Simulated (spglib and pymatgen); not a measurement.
Film: LiCd, Fd-3m, origin choice 1 (No. 227), a = b = c = 6.6648 Å, α = β = γ = 90.00°.

Substrate: CaF2, Fm-3m (No. 225), a = b = c = 5.5160 Å, α = β = γ = 90.00°; face (001).

Problem. Find a small coincidence cell for low-index faces of LiCd on CaF2 (001), and its misfit.

Solution. One answer among several that fit: lattice matching after Zur and McGill, cells up to 250 Å², about 3 % in length and 1 % in angle, strain as put on the film; geometry alone, chemistry at the interface ignored.

```tsv
film face	film meshes	substrate meshes	area (Å²)	side 1 (Å)	side 2 (Å)	angle (°)	strain 1 (%)	strain 2 (%)
(001)	9	13	197.8	14.06	14.06	90.0	-0.5	-0.5
(110)	7	15	228.2	11.70	19.89	78.7	+1.4	+2.4
(111)	none	–	–	–	–	–	–	–
(211)	none	–	–	–	–	–	–	–
```

CaF2: Coordinates from mp-2741 of the Materials Project (computed, not measured).

The structure is the DFT-relaxed one (GGA, GGA+U or r2SCAN) of Materials Project entry mp-1437. Worked out with spglib and pymatgen to 0.01 Å.
